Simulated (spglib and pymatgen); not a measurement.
# Zr6FeSn2 in P-62m

Space group P-62m (No. 189); a = b = 7.978 Å, c = 3.525 Å, α = β = 90.00°, γ = 120.00°

```
atom  site  symmetry       x       y       z
----  ----  --------  ------  ------  ------
Zr      3g       m2m  0.7565  0.7565  0.5000
Zr      3f       m2m  0.0000  0.6065  0.0000
Fe      1a      -62m  0.0000  0.0000  0.0000
Sn      2d      -6..  0.3333  0.6667  0.5000
```

In a 2×2×2 supercell of the conventional cell, repeated periodically, the Fe atom at (0.0000, 0.0000, 0.0000) of the first cell is removed; no atom relaxes.

**Question.** Which space group has the crystal after this change?

**Answer.** Hexagonal, point group -6m2 (order 12, from 12), Pearson symbol hP71. Geometry alone; nothing is said of energy. Sites in one of the equivalent settings:

Space group P-62m (No. 189); a = b = 15.9568 Å, c = 7.0506 Å, α = β = 90.00°, γ = 120.00°

| atom | site | symmetry | x | y | z |
|---|---|---|---|---|---|
| Zr | 6i | ..m | 0.8783 | 0.8783 | 0.2500 |
| Zr | 12l | 1 | 0.1217 | 0.5000 | 0.2500 |
| Zr | 6i | ..m | 0.3783 | 0.3783 | 0.2500 |
| Zr | 3f | m2m | 0.0000 | 0.3032 | 0.0000 |
| Zr | 3g | m2m | 0.6968 | 0.6968 | 0.5000 |
| Zr | 6j | m.. | 0.3032 | 0.5000 | 0.0000 |
| Zr | 6k | m.. | 0.3032 | 0.5000 | 0.5000 |
| Zr | 3f | m2m | 0.1968 | 0.1968 | 0.0000 |
| Zr | 3g | m2m | 0.1968 | 0.1968 | 0.5000 |
| Fe | 1b | -62m | 0.0000 | 0.0000 | 0.5000 |
| Fe | 3f | m2m | 0.0000 | 0.5000 | 0.0000 |
| Fe | 3g | m2m | 0.5000 | 0.5000 | 0.5000 |
| Sn | 12l | 1 | 0.1667 | 0.3333 | 0.2500 |
| Sn | 4h | 3.. | 0.3333 | 0.6667 | 0.2500 |

Coordinates from mp-1207263 of the Materials Project (computed, not measured). (spglib and pymatgen; tolerance 0.01 Å.)
